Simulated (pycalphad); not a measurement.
CALPHAD calculation (pycalphad, COST 507 light-alloy database (1999)), 1 atm. The data set is of 1999 and partly superseded. Diffusion is slow at the low end, where real alloys seldom reach equilibrium.

Q: How does the equilibrium phase assembly of Ti-30.8Fe (at.%) change on cooling from 2150 K to 500 K?

A: 
```json
[
 {"T (K)": "1392.0", "phases above": "LIQUID", "phases below": "FETI + LIQUID"},
 {"T (K)": "1349.3", "phases above": "FETI + LIQUID", "phases below": "BCC_A2 + FETI"},
 {"T (K)": "849.4", "phases above": "BCC_A2 + FETI", "phases below": "FETI + HCP_A3"}
]
```
Changes were sought between steps of 75 K, so a narrower field can be missed.

Database names, with the compositions (at.%) that they take in these runs: FETI: Ti 50 Fe 50. BCC_A2 is bcc; HCP_A3 is hcp.
